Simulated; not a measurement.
System: HBOF, charge 0, doublet. HBOF (SMILES O[B]F, doublet).
B3LYP-D3(BJ)/def2-TZVP minimum from the program:
```
B
F 1 1.3164
O 1 1.3437 2 120.74
H 3 0.9622 1 114.16 2 -180.00
```
Charge 0, spin multiplicity 2.

Total energies in hartree. UHF or UKS for unpaired electrons; spin-orbit terms are left out. Cores are frozen in correlated methods. No relativity. Where a partner has so few electrons that a lower coupled-cluster level is exact, that level stands in.

```tsv
species	HF/cc-pVTZ	CCSD(T)/cc-pVTZ	HF/cc-pVQZ	CCSD(T)/cc-pVQZ	CCSDT(Q)/cc-pVTZ
1: HBOF (SMILES O[B]F, doublet)	-199.70177	-200.28963	-199.71840	-200.35267	-200.29073
2: B (doublet)	-24.53207	-24.59810	-24.53297	-24.60084	-24.59852
3: F (doublet)	-99.40552	-99.62036	-99.41377	-99.65026	-99.62061
4: O (triplet)	-74.81176	-74.97396	-74.81729	-74.99357	-74.97430
5: H (doublet)	-0.49981	-0.49981	-0.49995	-0.49995	-0.49981
```

Work out the atomisation energy (electronic, to ground-state atoms) in kcal/mol: take Hartree-Fock from cc-pVQZ, extrapolate the CCSD(T) correlation energy as X^-3 (X = 3, 4), and add CCSDT(Q) - CCSD(T) in cc-pVTZ. 1 hartree = 627.51 kcal/mol.


Species 1: correlation (64·(-0.63427) - 27·(-0.58786))/37 = -0.66814; step -0.00110; E1 = -199.71840 + (-0.66814) + (-0.00110) = -200.38764
Species 2: correlation (64·(-0.06787) - 27·(-0.06603))/37 = -0.06921; step -0.00042; E2 = -24.53297 + (-0.06921) + (-0.00042) = -24.60260
Species 3: correlation (64·(-0.23649) - 27·(-0.21484))/37 = -0.25229; step -0.00025; E3 = -99.41377 + (-0.25229) + (-0.00025) = -99.66631
Species 4: correlation (64·(-0.17628) - 27·(-0.16220))/37 = -0.18655; step -0.00034; E4 = -74.81729 + (-0.18655) + (-0.00034) = -75.00418
Species 5: correlation (64·(0.00000) - 27·(0.00000))/37 = 0.00000; step +0.00000; E5 = -0.49995 + (0.00000) + (+0.00000) = -0.49995
-1·E1 +1·E2 +1·E3 +1·E4 +1·E5 = 0.61460 hartree = 385.7 kcal/mol.
